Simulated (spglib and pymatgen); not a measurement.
```cif
data_C6Al6Sc2
_chemical_formula_sum 'Sc2 Al6 C6'
_space_group_name_H-M_alt 'P63/mmc'
_space_group_IT_number 194
_space_group_name_Hall '-P 6c 2c'
_cell_length_a 3.34517
_cell_length_b 3.34517
_cell_length_c 16.72259
_cell_angle_alpha 90.000
_cell_angle_beta 90.000
_cell_angle_gamma 120.000
loop_
_atom_site_label
_atom_site_type_symbol
_atom_site_symmetry_multiplicity
_atom_site_Wyckoff_symbol
_atom_site_fract_x
_atom_site_fract_y
_atom_site_fract_z
_atom_site_occupancy
Sc1 Sc 2 a 0.00000 0.00000 0.00000 1
Al1 Al 4 f 0.33333 0.66667 0.12976 1
Al2 Al 2 d 0.66667 0.33333 0.25000 1
C1 C 2 c 0.33333 0.66667 0.25000 1
C2 C 4 f 0.66667 0.33333 0.08727 1
```

Question: Describe the stacking of atomic layers parallel to (100) and the surface mesh of an ideal cut.

Answer: Surface mesh 3.345 Å × 16.723 Å, angle 90.0°, area 55.94 Å². The stacking repeats (up to a lateral shift) every 2.897 Å. Layers (atoms within 0.1 Å grouped), per mesh:

| layer | height (Å) | atoms | gap to next (Å) |
|---|---|---|---|
| 1 | 0.00 | Al3 C3 | 0.97 |
| 2 | 0.97 | C3 Al3 | 0.97 |
| 3 | 1.93 | Sc2 | 0.97 |

The structure is the DFT-relaxed one (GGA, GGA+U or r2SCAN) of Materials Project entry mp-4798. Analysis: spglib and pymatgen, 0.01 Å.
